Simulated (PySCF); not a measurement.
Gas-phase reaction: GaOH + H₂ + 2 O ⇌ Ga(OH)₃

Method: PySCF energies plus ideal-gas RRHO corrections (1 bar). † marks an energy on the PBE0/def2-TZVP geometry and frequencies; other levels use their own. CCSD(T) freezes the core. 6-31G* has spherical d functions here. Open shells (unrestricted): O (multiplicity 3); the rest are closed-shell singlets. Spin-orbit splitting is ignored; it lowers the true energy and changes the entropy of O. Ga: all electrons, no relativistic terms. GaOH, Ga(OH)₃: computed as isolated molecules; such fragments, hydroxides, amides, oligomers or adducts are transient or little studied in the gas. CCSD(T) isn't extrapolated to the basis-set limit.

| level | ΔH°(298 K), kJ |
|---|---|
| BLYP/def2-TZVP† | -1033 |
| CCSD(T)/def2-SVP† | ? |
| HF/6-31G* | -581 |
| PBE/def2-TZVP† | -1106 |
| PBE0/def2-TZVP | ? |

Q: Fill in the missing entries.

A: 
- CCSD(T)/def2-SVP†, ΔH°(298 K), kJ: -996
- PBE0/def2-TZVP, ΔH°(298 K), kJ: -1058
